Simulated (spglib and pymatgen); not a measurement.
Total pair distribution g(r) of the ideal crystal, all pairs weighted alike, broadened by a Gaussian of σ = 0.08 Å:

```
r (Å) | g(r)
      0.9 |  0.00
      1.0 | # 0.09
      1.1 | ########## 1.28
      1.2 | ############################## 4.04
      1.3 | #################### 2.71
      1.4 | ### 0.39
      1.5 |  0.01
      1.6 |  0.00
      1.7 |  0.00
      1.8 |  0.00
      1.9 |  0.00
      2.0 |  0.00
      2.1 |  0.00
      2.2 |  0.00
      2.3 | # 0.07
      2.4 | #### 0.55
      2.5 | ############## 1.90
      2.6 | ##################### 2.85
      2.7 | ######### 1.25
      2.8 | # 0.15
      2.9 | # 0.16
      3.0 | ### 0.35
      3.1 | # 0.19
      3.2 | ### 0.38
      3.3 | ########### 1.47
      3.4 | ############ 1.57
      3.5 | ###### 0.86
      3.6 | ####### 0.91
      3.7 | ########## 1.30
      3.8 | ############### 1.99
      3.9 | ################ 2.20
      4.0 | ########### 1.52
      4.1 | ######### 1.25
      4.2 | ###### 0.80
      4.3 | ########### 1.46
      4.4 | ############# 1.79
      4.5 | ######### 1.26
      4.6 | ######### 1.25
      4.7 | ######## 1.10
      4.8 | #### 0.49
      4.9 | ##### 0.62
      5.0 | ##### 0.66
      5.1 | #### 0.53
      5.2 | ##### 0.63
      5.3 | ##### 0.61
      5.4 | ######## 1.10
      5.5 | ####### 0.95
      5.6 | ##### 0.70
      5.7 | ### 0.45
      5.8 | ### 0.44
      5.9 | ##### 0.64
      6.0 | ###### 0.80
```

### Question
Which structure gives this pair distribution?
(A) Ti2CN, R-3m, hexagonal axes (No. 166), a = b = 3.0273 Å, c = 14.8666 Å, α = β = 90.00°, γ = 120.00°
(B) PbCN2, Pna2₁ (No. 33), a = 5.6010 Å, b = 12.1064 Å, c = 3.9048 Å, α = β = γ = 90.00°
(C) EuCN2, Pnma (No. 62), a = 12.2252 Å, b = 3.8954 Å, c = 5.4157 Å, α = β = γ = 90.00°
(D) Hf2CN, R-3m, hexagonal axes (No. 166), a = b = 3.2354 Å, c = 15.8481 Å, α = β = 90.00°, γ = 120.00°

### Answer
C, EuCN2, Pnma (No. 62), a = 12.2252 Å, b = 3.8954 Å, c = 5.4157 Å, α = β = γ = 90.00°

Other candidates: PbCN2, DFT-relaxed, Materials Project mp-619032; Ti2CN, DFT-relaxed, Materials Project mp-1217142; Hf2CN, DFT-relaxed, Materials Project mp-1223850.

Structure: Materials Project mp-1212716, relaxed with DFT. (spglib and pymatgen; tolerance 0.01 Å.)
